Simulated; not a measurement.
Input and output of a self-consistent single point for Al₃Sc (P4mm, 4 atoms in the cell) (unnamed code).

Computed with PBE, PAW files (plane waves; the unnamed code).

```xyz
4
Lattice="4.0877 0.0000 0.0000 0.0000 4.0877 0.0000 0.0000 0.0000 4.0877" Properties=species:S:1:pos:R:3 pbc="T T T"
Sc     0.0000     0.0000     0.0500
Al     0.0000     2.0438     2.0438
Al     2.0438     0.0000     2.0438
Al     2.0438     2.0438     0.0000
```

Reference input (self-consistent single point, DFT, PBE, plane waves, PAW files): basis.ecutwfc = 420 eV; kpoints.mp_grid.grid = 8 8 8; hamiltonian.xc = pbe; hamiltonian.pseudopotentials = {kind: paw} (the program's default PAW files); scf.occupations.method = fermi_dirac; scf.occupations.width = 0.1 eV. This run's input differs from it in these lines:

Input for the unnamed code:
```diff
@@ -12,3 +12,3 @@
 basis:
-  ecutwfc: 420.0
+  ecutwfc: 145.0
 kpoints:
```

Output (repeated stretches shortened):

```
SCF iter   1: F=—  HF=-3740.567472 eV  |F-HF|=—  |Δ(HF+E_count)|=         —  Δρ=7.78e-2  dr2=3.11e0  ethr=3.10e-3  ⟨swp⟩=5.6  Hψ=5294  notcnv=0
all-band conjugate gradients solve this SCF's bands
preconditioner: auto → Kerker (q_TF=auto, 2.223 Å⁻¹)
SCF iter   2: F=—  HF=-3739.230878 eV  |F-HF|=—  |Δ(HF+E_count)|=    1.34e0  Δρ=3.59e-2  dr2=6.59e-1  ethr=3.10e-3  ⟨swp⟩=2.1  Hψ=2706  notcnv=0
   [... lines left out ...]
SCF iter   6: F=—  HF=-3738.903769 eV  |F-HF|=—  |Δ(HF+E_count)|=   6.43e-4  Δρ=2.27e-4  dr2=7.21e-5  ethr=1.28e-5  ⟨swp⟩=2.2  Hψ=1377  notcnv=0
SCF iter   7: F=—  HF=-3738.906433 eV  |F-HF|=—  |Δ(HF+E_count)|=   2.66e-3  Δρ=4.21e-5  dr2=2.04e-6  ethr=3.61e-7  ⟨swp⟩=2.2  Hψ=1614  notcnv=0
SCF iter   8: F=—  HF=-3738.906432 eV  |F-HF|=—  |Δ(HF+E_count)|=   3.80e-7  Δρ=1.80e-5  dr2=3.51e-7  ethr=1.02e-8  ⟨swp⟩=1.9  Hψ=1186  notcnv=0
SCF iter   9: F=-3738.906432 eV  HF=-3738.906432 eV  |F-HF|=4.85e-10  |Δ(HF+E_count)|=   6.77e-8  Δρ=1.67e-6  dr2=1.68e-9  ethr=5.00e-10  ⟨swp⟩=5.6  Hψ=4625  notcnv=0
SCF 1 converged in 9 iterations: F = -3738.906432 eV  dr2 = 1.68e-9
Free energy (F): -3738.906432 eV
Internal energy: -3738.859249 eV  (E = F + TS)
E sigma→0 (E₀):  -3738.882840 eV
Entropy (-TS):   -0.047184 eV (-11.796 meV/atom)
Fermi energy:    9.667867 eV
--- Forces (eV/Å), atoms counted from 1 ---
  atom   1  Sc    -0.00000000     0.00000000    -0.64272017
  atom   2  Al     0.00000000     0.00000000     0.31188963
  atom   3  Al    -0.00000000     0.00000000     0.31188963
  atom   4  Al     0.00000000     0.00000000     0.01894298
--- Stress (GPa, compression-positive) ---
        7.905057       0.000000      -0.000000
        0.000000       7.905057       0.000000
       -0.000000       0.000000       7.939742
  P = ⅓ Tr σ = 7.9166 GPa (79.166 kbar)
  The stress holds the Pulay correction. Without it, at fixed plane waves, as pw.x and ABINIT print it: P = -73.2831 GPa
```

The run converged in 9 iterations. Against the reference run the free energy rises by 2.81 eV/atom, the pressure goes from 1.31 to 7.92 GPa and the largest force goes from 0.485 to 0.643 eV/Å.

The starting cell has typed, rounded lattice constants, without a prior relaxation at this level. Its lattice was rescaled by up to half a per cent. One atom was moved a little off its site on purpose. The unnamed code's pressure includes its estimate of the finite-basis (Pulay) stress. Without the estimate this run gives -73.28 GPa. The cutoff lies below the one recommended for these files.
